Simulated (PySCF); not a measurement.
Gas-phase reaction: 2 BF₃.H₂O + H₂ ⇌ B₂H₆ + 4 F + 2 FO

Energies from PySCF, thermal terms from the rigid-rotor harmonic-oscillator model, ideal gas at 1 bar. † marks an energy on the PBE0/def2-TZVP geometry and frequencies; other levels use their own. CCSD(T) freezes the core. Open shells (unrestricted): F (multiplicity 2, electronic degeneracy 6), FO (multiplicity 2, electronic degeneracy 4); the rest are closed-shell singlets. Spin-orbit splitting is ignored; it lowers the true energy and changes the entropy of F, FO. Adducts (BF₃.H₂O) have no counterpoise correction, and HF, PBE, BLYP, B3LYP and PBE0 lack dispersion. BF₃.H₂O: computed as isolated molecules; such fragments, hydroxides, amides, oligomers or adducts are transient or little studied in the gas. CCSD(T) isn't extrapolated to the basis-set limit; its ΔH°(298 K) is 3293.5 kJ in def2-SVP and 3335.1 kJ in def2-TZVPP. The harmonic model lacks anharmonicity and excited electronic states, which grow with temperature; levels with a mode under 35 cm⁻¹ are left out. Internal rotation in BF₃.H₂O is treated as a harmonic vibration of one conformer, which makes the entropy rough.

| level | ΔE electronic, kJ | ΔH°(298 K), kJ | ΔS°(298 K), J/K | ΔG°(1000 K), kJ |
|---|---|---|---|---|
| BLYP/def2-TZVP† | 3272 | 3234 | 536 | 2704 |
| CCSD(T)/def2-SVP† | 3331 | 3293 | 536 | 2764 |
| CCSD(T)/def2-TZVPP† | 3372 | 3335 | 536 | 2805 |
| PBE/def2-SVP | 3431 | 3393 | 550 | 2848 |
| r2SCAN/def2-TZVP† | 3345 | 3308 | 536 | 2778 |
ΔH° is lowest at BLYP/def2-TZVP† and highest at PBE/def2-SVP. No reference value is set beside these.
